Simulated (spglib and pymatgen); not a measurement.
Space group Pm-3m (No. 221); a = 5.0139 Å, b = 5.0139 Å, c = 5.0139 Å, α = 90.00°, β = 90.00°, γ = 90.00°

| atom | site | symmetry | x | y | z |
|---|---|---|---|---|---|
| Pr | 3c | 4/mm.m | 0.0000 | 0.5000 | 0.5000 |
| In | 1a | m-3m | 0.0000 | 0.0000 | 0.0000 |
| O | 1b | m-3m | 0.5000 | 0.5000 | 0.5000 |

Question: Do the factor-group analysis of the Γ-point phonons.

Answer: Point group m-3m, 5 atoms in the primitive cell, 15 modes. Γ = 4T1u + T2u. Acoustic: T1u. IR active: 3T1u. Raman active: none. Silent: T2u. (Labels as in phonopy's character tables, standard setting.)

Question: Which tensor components does the point group allow?

Answer: 
| Quantity | Result |
|---|---|
| Point group | m-3m |
| Centre of inversion | yes |
| Chiral (Sohncke) group | no |
| Spontaneous polarisation | forbidden |
| Dielectric tensor | 1 independent; non-zero ε11, ε22, ε33 |
| Piezoelectric tensor | all zero |
| Elastic tensor | 3 independent; non-zero C11, C12, C13, C22, C23, C33, C44, C55, C66 |

(Cartesian frame: a along x, b in the xy plane; Voigt indices.)

Coordinates from mp-21135 of the Materials Project (computed, not measured). Worked out with spglib and pymatgen to 0.01 Å.
